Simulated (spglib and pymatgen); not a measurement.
## Tm5Mg24 structure problem

Space group I-43m (No. 217); a = b = c = 11.155 Å, α = β = γ = 90.00°

| atom | site | symmetry | x | y | z |
|---|---|---|---|---|---|
| Tm | 8c | .3m | 0.3139 | 0.3139 | 0.3139 |
| Tm | 2a | -43m | 0.0000 | 0.0000 | 0.0000 |
| Mg | 24g | ..m | 0.0897 | 0.0897 | 0.2802 |
| Mg | 24g | ..m | 0.0345 | 0.3569 | 0.3569 |

Primitive lattice vectors (Å):
```
-5.5774   5.5774   5.5774
 5.5774  -5.5774   5.5774
 5.5774   5.5774  -5.5774
```

### Question
Compute the reciprocal basis b1, b2, b3 (a_i·b_j = 2π δ_ij).

### Answer
rows in 1/Å:
```
0.0000  0.5633  0.5633
0.5633  0.0000  0.5633
0.5633  0.5633  0.0000
```

Zone volume 0.3574 Å⁻³.

### Question
How many irreducible k-points remain of a Γ-centred 3×3×3 mesh, with time reversal?

### Answer
4 of 27.

The structure is the DFT-relaxed one (GGA, GGA+U or r2SCAN) of Materials Project entry mp-1993. By spglib and pymatgen, symprec 0.01 Å.
